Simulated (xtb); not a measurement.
C3H7Se, doublet, at a GFN2-xTB geometry; xtb 6.7.1 with GFN0-xTB.

xtb was given this input:
```
$ xtb mol.xyz --gfn 0 --uhf 1 --etemp 10 --json

# file mol.xyz
11

C      1.46877991    -0.25432822     0.86543872
Se     0.41554163    -0.05376735    -0.61628463
C     -1.18084504     0.70970004     0.26603329
C     -1.83270670    -0.28399749     1.20658557
H      2.42848559    -0.71064755     0.70009780
H      1.39865856     0.49501331     1.63641543
H     -0.84408946     1.60160783     0.79823436
H     -1.85627806     1.00627080    -0.53722433
H     -1.11878517    -0.61767372     1.95705468
H     -2.67868228     0.18014769     1.71073362
H     -2.18909363    -1.15487441     0.66002031
```

It wrote (shortened):

```
   ID    Z sym.   atoms
    1    6 C      1, 3, 4
    2   34 Se     2
    3    1 H      5-11

           -------------------------------------------------
          |                Calculation Setup                |
           -------------------------------------------------

           -------------------------------------------------
          |                 G F N 0 - x T B                 |
           -------------------------------------------------

          ...................................................
          :                      SETUP                      :
          :.................................................:
          :  # basis functions                  36          :
          :  # atomic orbitals                  35          :
          :  # shells                           23          :
          :  # electrons                        25          :
          :  electronic temp.           10.0000000     K    :
          :  accuracy                    1.0000000          :
          :  -> integral cutoff          0.2500000E+02      :
          :  -> integral neglect         0.1000000E-07      :
          ...................................................

         :::::::::::::::::::::::::::::::::::::::::::::::::::::
         ::                     SUMMARY                     ::
         :::::::::::::::::::::::::::::::::::::::::::::::::::::
         :: total energy             -13.428179640254 Eh    ::
         :: gradient norm              0.014819222191 Eh/a0 ::
         :: HOMO-LUMO gap              2.964345451258 eV    ::
         ::.................................................::
         :: H0 energy                -13.574710934172 Eh    ::
         :: repulsion energy           0.169749133170 Eh    ::
         :: electrostat energy        -0.020578157422 Eh    ::
         :: -> Gsolv                   0.000000000000 Eh    ::
         ::    -> Gsasa                0.000000000000 Eh    ::
         ::    -> Gshift               0.000000000000 Eh    ::
         :: dispersion energy         -0.002639681829 Eh    ::
         :: short-range corr.          0.000000000000 Eh    ::
         :: add. restraining           0.000000000000 Eh    ::
         :: total charge              -0.000000000000 e     ::
         :::::::::::::::::::::::::::::::::::::::::::::::::::::

           -------------------------------------------------
          |                Property Printout                |
           -------------------------------------------------

    * Orbital Energies and Occupations

         #    Occupation            Energy/Eh            Energy/eV
      -------------------------------------------------------------
         1        2.0000           -0.7665564             -20.8591
         2        2.0000           -0.6293570             -17.1257
         3        2.0000           -0.6119075             -16.6509
         4        2.0000           -0.6004378             -16.3387
         5        2.0000           -0.5545760             -15.0908
         6        2.0000           -0.5399117             -14.6917
         7        2.0000           -0.5302525             -14.4289
         8        2.0000           -0.5094494             -13.8628
         9        2.0000           -0.5020649             -13.6619
        10        2.0000           -0.4822855             -13.1237
        11        2.0000           -0.4572966             -12.4437
        12        2.0000           -0.4284722             -11.6593
        13        1.0000           -0.3495759              -9.5124 (HOMO)
        14                         -0.2406382              -6.5481 (LUMO)
        15                         -0.1769439              -4.8149
        16                         -0.1548721              -4.2143
        17                         -0.1181972              -3.2163
        18                         -0.1114031              -3.0314
        19                         -0.1044202              -2.8414
        20                         -0.0906144              -2.4657
        21                         -0.0792751              -2.1572
        22                         -0.0671785              -1.8280
        23                         -0.0118440              -0.3223
        24                          0.0217996               0.5932
       ...                                ...                  ...
        35                          0.6340327              17.2529
      -------------------------------------------------------------
                  HL-Gap            0.1089377 Eh            2.9643 eV
             Fermi-level            0.0000000 Eh            0.0000 eV

     #   Z          covCN         q      C6AA      α(0)
     1   6 C        2.830    -0.253    36.742     9.901
     2  34 Se       1.972    -0.184   233.795    26.715
     3   6 C        3.788    -0.017    23.392     6.972
     4   6 C        3.780    -0.378    32.042     8.162
     5   1 H        0.926     0.145     1.426     1.868
     6   1 H        0.926     0.132     1.521     1.928
     7   1 H        0.925     0.073     2.057     2.243
     8   1 H        0.925     0.077     2.012     2.218
     9   1 H        0.925     0.144     1.432     1.871
    10   1 H        0.925     0.119     1.619     1.990
    11   1 H        0.925     0.142     1.444     1.879

 Mol. C6AA /au·bohr⁶  :       1655.974053
 Mol. C8AA /au·bohr⁸  :      61736.828692
 Mol. α(0) /au        :         65.747703

Wiberg/Mayer (AO) data.
largest (>0.10) Wiberg bond orders for each atom

 ---------------------------------------------------------------------------
     #   Z sym  total        # sym  WBO       # sym  WBO       # sym  WBO
 ---------------------------------------------------------------------------
     1   6 C    3.555 --     2 Se   1.560     5 H    0.978     6 H    0.977
     2  34 Se   2.597 --     1 C    1.560     3 C    0.982
     3   6 C    3.976 --     4 C    1.024     2 Se   0.982     8 H    0.973
                             7 H    0.972
     4   6 C    3.979 --     3 C    1.024    11 H    0.980     9 H    0.979
                            10 H    0.977
     5   1 H    0.988 --     1 C    0.978
     6   1 H    0.983 --     1 C    0.977
     7   1 H    0.980 --     3 C    0.972
     8   1 H    0.982 --     3 C    0.973
     9   1 H    0.982 --     4 C    0.979
    10   1 H    0.983 --     4 C    0.977
    11   1 H    0.983 --     4 C    0.980
 ---------------------------------------------------------------------------

Topologies differ in total number of bonds
Writing topology from bond orders to xtbtopo.mol

 dipole moment from electron density (au)
     X       Y       Z
  -0.7629   0.4441  -0.1613  total (Debye):    2.281

           -------------------------------------------------
          | TOTAL ENERGY              -13.428179640254 Eh   |
          | GRADIENT NORM               0.014819222191 Eh/α |
          | HOMO-LUMO GAP               2.964345451258 eV   |
           -------------------------------------------------

normal termination of xtb
```
